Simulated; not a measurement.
# Bands, cutoff and cost in G0W0 for SnI2/CaI2 (heterobilayer)

How do accuracy and time trade against each other in G0W0 on SnI2/CaI2 (heterobilayer)?

Method: G0W0 on PBEsol, plane waves, PAW.

## Step 1: The starting structure

The cell holds 6 atoms: 1 Sn, 4 I and 1 Ca. Its edges and angles: a = 4.340 Å, b = 4.340 Å, c = 45.600 Å, α = 90.0°, β = 90.0°, γ = 120.0°. It derives from Ca1I2. Regions: layer 1 (SnI2), 3 atoms (1 Sn and 2 I); layer 2 (CaI2), 3 atoms (1 Ca and 2 I). Vacuum lies along c.

Coordinates:

```cif
data_structure
_symmetry_space_group_name_H-M 'P 1'
_symmetry_Int_Tables_number 1
_cell_length_a 4.3399
_cell_length_b 4.3399
_cell_length_c 45.6000
_cell_angle_alpha 90.000
_cell_angle_beta 90.000
_cell_angle_gamma 120.000
_cell_volume 743.81
loop_
_atom_site_label
_atom_site_type_symbol
_atom_site_fract_x
_atom_site_fract_y
_atom_site_fract_z
_atom_site_occupancy
Sn1 Sn 0.00000 0.00000 0.41863 1
I2 I 0.33333 0.66667 0.46002 1
I3 I 0.66667 0.33333 0.37720 1
Ca4 Ca 0.66667 0.33333 0.58352 1
I5 I 0.00000 0.00000 0.62280 1
I6 I 0.33333 0.66667 0.54435 1
```

The structure was relaxed with PBEsol-D3(BJ). The runs that relaxed it are not among those shown. Spin-orbit coupling is left out unless a step names it. The default PAW set here is soft_2. Its files were made with PBE. The Coulomb interaction is cut off across the vacuum.

## Step 2: 443 empty bands, screening to 41 eV

G0W0 replaces the xc potential by the self-energy, built once from these orbitals. Only a window of levels is corrected, while the sums run over the empty bands that the input names.

input.yaml reads:

```yaml
crystal:
  lattice:
    - [4.3399402139, 0.0, 0.0]
    - [-2.169970107, 3.7584984761, 0.0]
    - [0.0, 0.0, 45.6]
  atoms:
    - { symbol: Sn, position: [0.0, 0.0, 0.418626503] }
    - { symbol: I, position: [0.3333333333, 0.6666666667, 0.460015006] }
    - { symbol: I, position: [0.6666666667, 0.3333333333, 0.3771977592] }
    - { symbol: Ca, position: [0.6666666667, 0.3333333333, 0.5835198453] }
    - { symbol: I, position: [0.0, 0.0, 0.6228022408] }
    - { symbol: I, position: [0.3333333333, 0.6666666667, 0.5443488951] }
  periodic: [true, true, false]
kpoints:
  mp_grid: { grid: [3, 3, 1] }
hamiltonian:
  xc: pbesol
scf:
  occupations: { method: fixed }
gw:
  n_empty_bands: 443
  ecut_chi: 41
  qp_bands: [v2, c2]
  qp_kpoints: band_edges
  screening: { model: contour_deformation }
```

Started as:

```sh
$ dft run input.yaml --threads 4 --pin off --max-ram 17510MiB --backend cpu --events-out ev --progress --plain --runs-dir out
```

Numbers of over 12 decimals in the logs are rounded to 6 here.

The log of the run:

```text
Engine: dft, aarch64-unknown-linux-gnu
Pseudopotentials: kind: paw
Pseudopotential: Sn, paw, valence charge 14, recommended cutoff 420 eV (normal), Sn.paw
Pseudopotential: I, paw, valence charge 17, recommended cutoff 420 eV (normal), I.paw
Pseudopotential: Ca, paw, valence charge 10, recommended cutoff 420 eV (normal), Ca.paw
Functional definition: PBEsol
  exchange = pbesol_x
  correlation = pbesol_c
Crystal: 6 atoms, lattice volume = 743.812 Å³
Basis set: ecut = 420 eV, 14643 PW (Γ)
Bands: 56, of which v1, the nominal top of the filled ones, is band 46 counted from 1 (45 counted from 0)
Symmetry: 6 space group operations
Space group: P3m1 (ITA 156), of the structure as read, at distance tolerance 9.1e-5 Å
k-points: 3 of 9 (time reversal used)
Non-local potential: Sn, projectors of the file, l = 0: 2, l = 1: 2, l = 2: 2, l = 3: 2
Non-local potential: I, projectors of the file, l = 0: 2, l = 1: 2, l = 2: 2, l = 3: 2
Non-local potential: Ca, projectors of the file, l = 0: 3, l = 1: 2, l = 2: 2
PAW form: soft (Blöchl's): semilocal exchange-correlation on the pseudo side does not see the compensation charge
PAW frozen core: Sn, regenerated for the run's functional, and the local potential with it (the file was generated under x = pbe(κ = 0.804, μ = 0.219515), c = pbe(β = 0.066725))
PAW frozen core: I, regenerated for the run's functional, and the local potential with it (the file was generated under x = pbe(κ = 0.804, μ = 0.219515), c = pbe(β = 0.066725))
PAW frozen core: Ca, regenerated for the run's functional, and the local potential with it (the file was generated under x = pbe(κ = 0.804, μ = 0.219515), c = pbe(β = 0.066725))
PAW one-centre angular grid: Sn, 590 points (default); XC on 64 Gauss nodes
PAW one-centre angular grid: I, 590 points (default); XC on 64 Gauss nodes
PAW one-centre angular grid: Ca, 110 points (default); XC on 64 Gauss nodes
Initial density: superposition of atomic densities (neutral atoms: chi_scale 0, normalization atom), corrected by the library's trained network
Initial wavefunctions: pseudopotential atomic-orbital guess
Functional: x = pbesol(κ = 0.804, μ = 0.123457), c = pbesol(β = 0.046)
SCF iter   1: F=—  HF=-37478.885356 eV  |F-HF|=—  |Δ(HF+E_count)|=         —  Δρ=1.51e-3  dr2=5.85e-2  ethr=1.77e-3  ⟨swp⟩=8.7  Hψ=820  notcnv=0  defer=22
preconditioner: auto → Resta (q_TF=auto, 1.926 Å⁻¹)  ε∞=1.7  [insulator: Δε(μ)=2.226 eV  Ē_g=9.506 eV  n_scr=104 (ndim 8)  ℏωp=7.9 eV  f_vac=0.682  ε∞_Penn≈1.7  vacuum switching on, ρ_ref=6.6e-3 e/Å³]
SCF iter   2: F=—  HF=-37478.874166 eV  |F-HF|=—  |Δ(HF+E_count)|=   1.12e-2  Δρ=7.59e-4  dr2=1.04e-2  ethr=6.36e-5  ⟨swp⟩=4.7  Hψ=314  notcnv=0  defer=23
SCF iter   3: F=—  HF=-37478.872915 eV  |F-HF|=—  |Δ(HF+E_count)|=   1.25e-3  Δρ=3.68e-4  dr2=2.23e-3  ethr=1.14e-5  ⟨swp⟩=5.0  Hψ=282  notcnv=0  defer=23
SCF iter   4: F=—  HF=-37478.873614 eV  |F-HF|=—  |Δ(HF+E_count)|=   6.98e-4  Δρ=2.68e-4  dr2=6.14e-3  ethr=2.42e-6  ⟨swp⟩=4.3  Hψ=251  notcnv=0  defer=23  recentre
SCF iter   5: F=—  HF=-37478.873018 eV  |F-HF|=—  |Δ(HF+E_count)|=   5.95e-4  Δρ=1.19e-4  dr2=1.57e-4  ethr=2.42e-6  ⟨swp⟩=4.0  Hψ=214  notcnv=0  defer=23
SCF iter   6: F=—  HF=-37478.873082 eV  |F-HF|=—  |Δ(HF+E_count)|=   6.37e-5  Δρ=3.48e-5  dr2=1.78e-5  ethr=1.71e-7  ⟨swp⟩=3.0  Hψ=269  notcnv=0  defer=23
SCF iter   7: F=—  HF=-37478.873086 eV  |F-HF|=—  |Δ(HF+E_count)|=   4.07e-6  Δρ=1.79e-5  dr2=1.81e-6  ethr=1.94e-8  ⟨swp⟩=3.0  Hψ=281  notcnv=0  defer=23
SCF iter   8: F=—  HF=-37478.873087 eV  |F-HF|=—  |Δ(HF+E_count)|=   6.09e-7  Δρ=5.47e-6  dr2=3.79e-7  ethr=1.96e-9  ⟨swp⟩=3.0  Hψ=317  notcnv=0  defer=23
SCF iter   9: F=-37478.873087 eV  HF=-37478.873087 eV  |F-HF|=3.43e-8  |Δ(HF+E_count)|=   3.05e-7  Δρ=1.54e-6  dr2=1.97e-8  ethr=1.09e-10  ⟨swp⟩=41.3  Hψ=1307  notcnv=0
SCF 1 converged in 9 iterations: F = -37478.873087 eV  dr2 = 1.97e-8
  greatest PAW one-centre occupation: 0.999 electrons in one spin orbital (limit 2), on the I atom at site 1 (counted from 0), in its partial waves of l = 2
NSCF: frozen V_eff on 3 k-points
G₀W₀ screening: q 1/3
[... further progress lines ...]
NSCF: frozen V_eff on 1 k-points
SCF converged after 9 iterations
Free energy (F): -37478.873087 eV
Harris-Foulkes:  -37478.873087 eV  (|F-HF|=3.43e-8)
Internal energy: -37478.873087 eV  (E = F + TS)
E sigma→0 (E₀):  -37478.873087 eV
Fermi energy:    -5.897825 eV
--- Per-component energies (eV) ---
  E_band       = -2865.935894
  E_kinetic    = 1220.928270
  E_local      = -323816.867020  (includes V_loc(G=0)·N_el)
  E_nonlocal   = -321.496001
  E_hartree    = 161456.742639
  E_xc         = -1024.728909
  E_vxc        = -781.582721  (∫ρ·V_xc dr)
  E_paw        = -23843.739930  (= ΣΔE_a)
  E_vpaw       = -2080.411219  (= ΣTr[D̂ρ^β])
  E_aug_tail   = 0.000037  (compensation charges beyond the density's cutoff)
  E_ewald      = 148848.235625
  E_core_change = 2.052202  (= ΣΔE_core)
  E_smearing   = -0.000000  (= −TS)
  E_closure    = -0.000000  (closes the sum)
  Σ components = -37478.873087   (vs F -37478.873087, Δ=0.00e0)
--- Band table (eV) ---
  k-point 0: bands = [... 42 lower, -6.7585, -6.5695, -6.5695, -5.8978, -3.5971, -2.7106, -2.7106, -2.0899, ... 6 higher]
  k-point 1: bands = [... 42 lower, -7.1285, -6.9990, -6.9042, -6.1403, -3.0026, -2.8016, -2.2035, -2.1066, ... 6 higher]
  k-point 2: bands = [... 42 lower, -7.5066, -7.4194, -7.0834, -5.9990, -2.4660, -2.4455, -1.6796, -1.6365, ... 6 higher]
  ° read free of the cell's end (the report's vacuum.weakly_bound_levels)
--- G₀W₀: contour deformation, 6 samples at zero and on the imaginary axis and 1 off it, 9 q-points, 443 empty bands' worth ---
  eigenvalues of the whole cell's RPA ε∞ on this k-mesh (on a slab, of 1 + 4πα/V) = 1.2383, 2.4611, 2.4611; static W/v taken at q = 0 is 0.492423
  gw.qp_kpoints: band_edges: 3 of 3 stored k-points solved, in 1 pass; an edge of the gap read off the rows below is read off those points alone
    ik  band        ε_KS         Σx   Σc(E_QP)       V_xc       Z   E_QP_lin       E_QP  E_QP is
     0    45     -6.5695   -17.8405     2.0919   -15.0436  0.7796    -7.2848    -7.2745  root
     0    46     -5.8978   -16.0404     1.1295   -14.7231  0.7734    -6.0861    -6.0856  root
     0    47     -3.5971    -7.3597    -3.2322   -11.3851  0.7848    -2.7917    -2.8040  root
     0    48     -2.7106    -8.2835    -3.2259   -12.4323  0.7725    -1.7690    -1.7876  root
     1    45     -6.9042   -17.3944     2.2910   -14.6510  0.7468    -7.3618    -7.3565  root
     1    46     -6.1403   -15.9224     1.3553   -14.2963  0.7654    -6.4124    -6.4110  root
     1    47     -3.0026    -7.8247    -3.2024   -11.8887  0.7813    -2.1257    -2.1411  root
     1    48     -2.8016    -6.3808    -3.9553   -11.6920  0.7818    -1.4008    -1.4456  root
     2    45     -7.0834   -16.9252     2.0766   -14.3634  0.7602    -7.5741    -7.5686  root
     2    46     -5.9990   -16.2923     1.4450   -14.5901  0.7645    -6.2575    -6.2562  root
     2    47     -2.4660    -8.3293    -3.1155   -12.2848  0.7752    -1.6104    -1.6261  root
     2    48     -2.4455    -8.4700    -3.1493   -12.4864  0.7745    -1.5617    -1.5786  root
```

It took 2.3 min on 4 threads of Arm Neoverse V2, shared host; peak memory 5.5 GiB; 8.9 min of CPU time.

This step gave:

* bands summed: 489
* plane waves in the screening matrix: 431
* q-points in the mesh: 9
* G0W0 gap on the mesh: 3.282 eV
* k of the valence top: 0, 0, 0
* k of the conduction bottom: 0, 0, 0
* starting gap on the mesh: 2.301 eV
* Z at the valence top: 0.7734
* Z at the conduction bottom: 0.7848
* least direct G0W0 gap on the computed points: 3.282 eV

The gap on the mesh goes from 2.30 eV to 3.28 eV, a correction of +0.98 eV. Between the two edge states, bare exchange in place of the xc potential would open the gap by 5.34 eV, and correlation takes back 4.36 eV.

## Step 3: 1097 empty bands, screening to 75 eV

Another rung: the empty bands reach about as high as the screening cutoff, so the two stay in balance.

Changes to input.yaml since step 2:

```diff
@@ -19,5 +19,6 @@
   occupations: { method: fixed }
+  convergence: { dr2_threshold: 1.0e-10 }
 gw:
-  n_empty_bands: 443
-  ecut_chi: 41
+  n_empty_bands: 1097
+  ecut_chi: 75.0
   qp_bands: [v2, c2]
```

The log of the run:

```text
[...]
Crystal: 6 atoms, lattice volume = 743.812 Å³
Basis set: ecut = 420 eV, 14643 PW (Γ)
Bands: 56, of which v1, the nominal top of the filled ones, is band 46 counted from 1 (45 counted from 0)
[... 1 set-up line left out ...]
[...]
k-points: 3 of 9 (time reversal used)
[...]
SCF iter   1: F=—  HF=-37478.885356 eV  |F-HF|=—  |Δ(HF+E_count)|=         —  Δρ=1.51e-3  dr2=5.85e-2  ethr=1.77e-3  ⟨swp⟩=8.7  Hψ=820  notcnv=0  defer=22
[...]
SCF iter  14: F=-37478.873087 eV  HF=-37478.873087 eV  |F-HF|=1.75e-10  |Δ(HF+E_count)|=  2.91e-11  Δρ=1.66e-8  dr2=2.02e-11  ethr=1.00e-12  ⟨swp⟩=2.0  Hψ=318  notcnv=0
SCF 1 converged in 14 iterations: F = -37478.873087 eV  dr2 = 2.02e-11
[...]
NSCF: frozen V_eff on 3 k-points
G₀W₀ screening: q 1/3
[... further progress lines ...]
[...]
SCF converged after 14 iterations
Free energy (F): -37478.873087 eV
[...]
Internal energy: -37478.873087 eV  (E = F + TS)
E sigma→0 (E₀):  -37478.873087 eV
Fermi energy:    -5.897924 eV
[...]
--- Band table (eV) ---
  k-point 0: bands = [... 42 lower, -6.7586, -6.5695, -6.5695, -5.8979, -3.5972, -2.7107, -2.7107, -2.0899, ... 6 higher]
  k-point 1: bands = [... 42 lower, -7.1284, -6.9990, -6.9043, -6.1404, -3.0027, -2.8015, -2.2036, -2.1067, ... 6 higher]
  k-point 2: bands = [... 42 lower, -7.5065, -7.4195, -7.0834, -5.9991, -2.4661, -2.4456, -1.6797, -1.6364, ... 6 higher]
  ° read free of the cell's end (the report's vacuum.weakly_bound_levels)
[...]
0    45     -6.5695   -17.8405     1.7705   -15.0436  0.7740    -7.6188    -7.5959  root
     0    46     -5.8979   -16.0404     0.7875   -14.7231  0.7687    -6.4327    -6.4277  root
     0    47     -3.5972    -7.3597    -3.4214   -11.3851  0.7838    -2.9865    -2.9933  root
     0    48     -2.7107    -8.2835    -3.4895   -12.4323  0.7698    -2.0424    -2.0513  root
     1    45     -6.9043   -17.3944     1.9989   -14.6510  0.7416    -7.6636    -7.6486  root
     1    46     -6.1404   -15.9224     1.0304   -14.2964  0.7611    -6.7434    -6.7361  root
     1    47     -3.0027    -7.8250    -3.4130   -11.8888  0.7794    -2.3436    -2.3519  root
     1    48     -2.8015    -6.3804    -4.1082   -11.6919  0.7808    -1.5648    -1.5983  root
     2    45     -7.0834   -16.9253     1.7881   -14.3634  0.7550    -7.8718    -7.8571  root
     2    46     -5.9991   -16.2923     1.1094   -14.5901  0.7600    -6.5992    -6.5919  root
     2    47     -2.4661    -8.3293    -3.3574   -12.2848  0.7724    -1.8606    -1.8680  root
     2    48     -2.4456    -8.4700    -3.3928   -12.4864  0.7717    -1.8140    -1.8221  root
```

Elapsed: 14 min, on 4 threads; peak memory 12 GiB; 52 min of CPU time.

This step gave:

- bands summed: 1143
- plane waves in the screening matrix: 1031
- q-points in the mesh: 9
- G0W0 gap on the mesh: 3.434 eV
- k of the valence top: 0, 0, 0
- k of the conduction bottom: 0, 0, 0
- starting gap on the mesh: 2.301 eV
- Z at the valence top: 0.7687
- Z at the conduction bottom: 0.7838
- least direct G0W0 gap on the computed points: 3.434 eV

Against the run with 3×3×1 mesh, 443 empty bands, screening to 41 eV, the gap moves by +0.15 eV.

## Step 4: Convergence and cost

Times are wall times on 4 threads of Arm Neoverse V2, shared host, good to a factor of about two.

```csv
mesh,files,frequency,bands summed,cutoff (eV),start (eV),G0W0 (eV),time,host memory (GiB)
3×3×1,default PAW,contour deformation,489,41,2.301,3.282,2.3 min,5.5
3×3×1,default PAW,contour deformation,1143,75,2.301,3.434,14 min,12
```

The parts of the quasiparticle energy at the two band edges (eV; QP = start + Σx + Σc − Vxc):

```csv
run,edge,start,Σx,Σc,Vxc,Z,QP
489 bands,valence top,-5.90,-16.04,1.13,-14.72,0.77,-6.09
489 bands,conduction bottom,-3.60,-7.36,-3.23,-11.39,0.78,-2.80
1143 bands,valence top,-5.90,-16.04,0.79,-14.72,0.77,-6.43
1143 bands,conduction bottom,-3.60,-7.36,-3.42,-11.39,0.78,-2.99
```

## Step 5: Results

- 489 bands, 41 eV: 3.282 eV
- 1143 bands, 75 eV: 3.434 eV
- estimated limit in bands and cutoff: 3.55 eV
- mesh and start: 3×3×1, PBEsol

In words: A line in one over the bands through the two rungs gives 3.55 eV, +0.11 eV from the top rung; with two points alone it is an unchecked estimate. The rungs stand 0.27 eV (489 bands) and 0.11 eV (1143 bands) from it. From 489 to 1143 bands the gap moves by +0.15 eV while the time grows 6.1-fold. Σc changes by −0.34 eV at the valence top and −0.19 eV at the conduction bottom, so both edges matter. The 3×3×1 mesh misses a band edge: over a band path and the mesh of a run apart the PBEsol gap is 1.97 eV, so the G0W0 gap over the zone may lie about 0.33 eV below its value on the mesh. The mesh in the plane is coarse for a sheet; gap and any exciton binding can still move on denser ones. The many-body steps are scalar-relativistic: spin-orbit coupling is not in them.

[Paths, hosts, dates, memory and timing lines, banners, echoed tables and standing remarks are left out of the program output.]

[Logs are printed without paths, hosts, clocks, repeated set-up lines and the standing remarks that a program may print on its own settings, such as how far it seeks lower states.]

[Runs of the session that timed out or met a known fault of the program may be left out.]

[Cells called generated may have been cut or substituted from an entry of the Crystallography Open Database or the Materials Project.]

[Hosts, paths, dates, database ids (printed as entryN), source tags and the programs' standing remarks are cut or masked in the printed files.]
